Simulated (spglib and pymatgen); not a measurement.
The cell below is in an arbitrary setting: basis, origin, orientation and order of atoms are not standard.

```yaml
crystal:
  lattice:
    - [11.13100, 2.71901, 12.31490]
    - [9.01878, 2.20385, 2.84973]
    - [-3.48067, 7.31165, 5.36107]
  atoms:
    - { symbol: Cd, position: [0.63225, 0.62326, 0.28868] }
    - { symbol: Cd, position: [0.30605, 0.27566, 0.61488] }
    - { symbol: Cd, position: [0.63225, 0.94946, 0.28868] }
    - { symbol: Cd, position: [0.30605, 0.27566, 0.28868] }
    - { symbol: Pd, position: [0.18009, 0.96460, 0.30382] }
    - { symbol: Pd, position: [0.75821, 0.38648, 0.72570] }
    - { symbol: Pd, position: [0.18009, 0.96460, 0.72570] }
    - { symbol: Pd, position: [0.75821, 0.80836, 0.72570] }
    - { symbol: Y, position: [0.76101, 0.59322, 0.51616] }
    - { symbol: Y, position: [0.84923, 0.96089, 0.68019] }
    - { symbol: Y, position: [0.76101, 0.59322, 0.93244] }
    - { symbol: Y, position: [0.96915, 0.59621, 0.93543] }
    - { symbol: Y, position: [0.96915, 0.96581, 0.93543] }
    - { symbol: Y, position: [0.17729, 0.76066, 0.51616] }
    - { symbol: Y, position: [0.33875, 0.22661, 0.93543] }
    - { symbol: Y, position: [0.96915, 0.96581, 0.30503] }
    - { symbol: Y, position: [0.08907, 0.10113, 0.06027] }
    - { symbol: Y, position: [0.96915, 0.59621, 0.30503] }
    - { symbol: Y, position: [0.46915, 0.34097, 0.68019] }
    - { symbol: Y, position: [0.59955, 0.33541, 0.30503] }
    - { symbol: Y, position: [0.46915, 0.72105, 0.68019] }
    - { symbol: Y, position: [0.46915, 0.72105, 0.06027] }
    - { symbol: Y, position: [0.17729, 0.17694, 0.51616] }
    - { symbol: Y, position: [0.46915, 0.34097, 0.06027] }
```

**Question.** Reduce this cell to its standard setting and name the space group.

**Answer.** Cubic, point group -43m, Pearson symbol cF96; the primitive cell holds 24 atoms. Sites, in one of the equivalent choices of origin:

Space group F-43m (No. 216); a = 13.734 Å, b = 13.734 Å, c = 13.734 Å, α = 90.00°, β = 90.00°, γ = 90.00°

```
atom  site  symmetry       x       y       z
----  ----  --------  ------  ------  ------
Y      16e       .3m  0.6459  0.6459  0.6459
Y      24f      2.mm  0.0000  0.0000  0.1900
Y      24g      2.mm  0.0652  0.2500  0.2500
Cd     16e       .3m  0.4184  0.4184  0.4184
Pd     16e       .3m  0.8555  0.8555  0.8555
```

The structure is the DFT-relaxed one (GGA, GGA+U or r2SCAN) of Materials Project entry mp-1207818. Analysis: spglib and pymatgen, 0.01 Å.
